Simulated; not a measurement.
Molecule: C₂H₂Cl₂, charge 0, multiplicity 1. SMILES: C=C(Cl)Cl
Geometry: optimised at B3LYP-D3(BJ)/def2-TZVP.

Computed values are from the program. Valence correlation only, unless marked. Open shells are spin-unrestricted. Spin-orbit coupling is left out. No relativistic terms. CBS(X,Y): correlation extrapolated as X^-3; Hartree-Fock from the larger set. [CCSD(T)-MP2]/basis is that difference in the basis named.

The atomisation energy De is 519.0 kcal/mol at CCSD(T)/CBS(cc-pV(T+d)Z,cc-pV(Q+d)Z) and the vertical ionisation energy (to the doublet) comes out as 10.16 eV at RI-MP2/CBS(aug-cc-pV(T+d)Z,aug-cc-pV(Q+d)Z)+[CCSD(T)-MP2]/aug-cc-pV(T+d)Z. The vertical triplet-singlet gap comes out as 4.27 eV at RI-MP2/CBS(aug-cc-pV(T+d)Z,aug-cc-pV(Q+d)Z)+[CCSD(T)-MP2]/aug-cc-pV(T+d)Z. The total energy comes out as -996.8202 Eh at CCSD(T)/CBS(cc-pV(T+d)Z,cc-pV(Q+d)Z) and the dipole moment is 1.35 D at CCSD(T)/aug-cc-pV(D+d)Z. The T1 diagnostic is 0.010 at CCSD/cc-pV(Q+d)Z and the measured enthalpy of formation, 298 K is 0.7 kcal/mol (CRC Handbook, as tabulated in the package chemicals; older table, unchecked). The measured dipole moment is 1.34 D (NIST CCCBDB, as tabulated in the package chemicals; older table, unchecked).

The Hartree-Fock reference is unstable (checked in the largest basis), which strains HF and MP2.
